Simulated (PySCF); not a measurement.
Gas-phase reaction: 3 C₂HF₅ = F₂ + CH₂CHF + 2 C₂F₆

Computed with PySCF and rigid-rotor harmonic-oscillator thermochemistry at 1 bar. † marks an energy on the PBE0/def2-TZVP geometry and frequencies. CCSD(T) freezes the core. All species are closed-shell singlets. B3LYP is the form with VWN-RPA correlation. CCSD(T) isn't extrapolated to the basis-set limit. The harmonic model lacks anharmonicity and excited electronic states, which grow with temperature; levels with a mode under 35 cm⁻¹ are left out. Internal rotation in C₂HF₅, C₂F₆ is treated as a harmonic vibration of one conformer, which makes the entropy rough.

ΔH° and ΔS° at 298 K: B3LYP/def2-TZVP† 501 kJ, 118 J/K; BLYP/def2-TZVP† 464 kJ, 118 J/K; CCSD(T)/def2-SVP† 508 kJ, 118 J/K.

With the heat capacities included, give log10 K (1 bar) at 800, 1000, 1400, 2000, 2500 K from B3LYP/def2-TZVP†, BLYP/def2-TZVP†, CCSD(T)/def2-SVP†.


```tsv
T (K)	B3LYP/def2-TZVP†	BLYP/def2-TZVP†	CCSD(T)/def2-SVP†
800	-26.4	-24.0	-26.9
1000	-19.9	-18.0	-20.3
1400	-12.5	-11.1	-12.7
2000	-6.9	-6.0	-7.1
2500	-4.4	-3.6	-4.5
```
